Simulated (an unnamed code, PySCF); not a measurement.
Isomers of C2H2Cl2. Gas-phase values, no solvent. Strings in code marks are SMILES.

Quantity: vertical ionisation energy (energy after one electron is removed minus that of the parent at the parent's geometry), in eV. The restricted reference of `C=C(Cl)Cl`, `Cl/C=C/Cl` and `Cl/C=C\Cl` is unstable towards unrestricted orbitals.

Level 1: frozen-core CCSD(T)/cc-pVTZ // r2SCAN-D4/def2-TZVP (unnamed code)
Level 2: minus the HOMO energy of B3LYP/6-31G* // r2SCAN-D4/def2-TZVP (PySCF)
Level 3: minus the HOMO energy of HF/6-31G* // r2SCAN-D4/def2-TZVP (PySCF)
Level 4: minus the HOMO energy of r2SCAN-D4/def2-TZVP (PySCF)

| species | level 2 | level 3 | level 4 |
|---|---|---|---|
| `Cl/C=C/Cl` | 6.99 | 9.97 | 6.41 |
| `Cl/C=C\Cl` | 6.99 | 9.95 | 6.43 |
| `C=C(Cl)Cl` | 7.19 | 10.14 | 6.65 |

What does level 1 give for each, and how far do the other levels lie from it on average?


- `Cl/C=C/Cl`: 9.72
- `Cl/C=C\Cl`: 9.74
- `C=C(Cl)Cl`: 9.95
Mean absolute difference from level 1, which has limits of its own, over these rows (drawn at random from the members that have all these levels): level 2 2.74 eV, level 3 0.221 eV, level 4 3.30 eV.
